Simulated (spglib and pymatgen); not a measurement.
## K₃NaBe₂F₈: a form to analyse

Space group P-3m1 (No. 164); a = 5.676 Å, b = 5.676 Å, c = 7.364 Å, α = 90.00°, β = 90.00°, γ = 120.00°

```csv
atom,site,symmetry,x,y,z
K,2d,3m.,0.6667,0.3333,0.3231
K,1a,-3m.,0.0000,0.0000,0.0000
Na,1b,-3m.,0.0000,0.0000,0.5000
Be,2d,3m.,0.3333,0.6667,0.2312
F,2d,3m.,0.3333,0.6667,0.0246
F,6i,.m.,0.1836,0.3671,0.3104
```

Task: Which reflections appear in the electron diffraction pattern down [101]?

Result: one of each Friedel pair, out to 0.81 1/Å (kinematic intensities, thin crystal, no double diffraction; above 0.5 % of the strongest):

| hkl | g (1/Å) | d (Å) | I (%) |
|---|---|---|---|
| 1 0 -1 | 0.245 | 4.088 | 1.5 |
| 1 -1 -1 | 0.245 | 4.088 | 2.2 |
| 1 1 -1 | 0.378 | 2.648 | 2.7 |
| 1 -2 -1 | 0.378 | 2.648 | 2.7 |
| 020 | 0.407 | 2.458 | 8.5 |
| 2 -1 -2 | 0.445 | 2.248 | 3.4 |
| 2 -2 -2 | 0.489 | 2.044 | 100 |
| 1 2 -1 | 0.555 | 1.802 | 0.6 |
| 1 -3 -1 | 0.555 | 1.802 | 0.6 |
| 2 1 -2 | 0.603 | 1.659 | 11 |
| 030 | 0.610 | 1.639 | 25 |
| 3 0 -3 | 0.734 | 1.363 | 7.2 |
| 3 -3 -3 | 0.734 | 1.363 | 2.6 |
| 2 2 -2 | 0.755 | 1.324 | 1.2 |
| 2 -4 -2 | 0.755 | 1.324 | 1.2 |
| 040 | 0.814 | 1.229 | 1.6 |

Structure: Materials Project mp-1211627, relaxed with DFT. (spglib and pymatgen; tolerance 0.01 Å.)
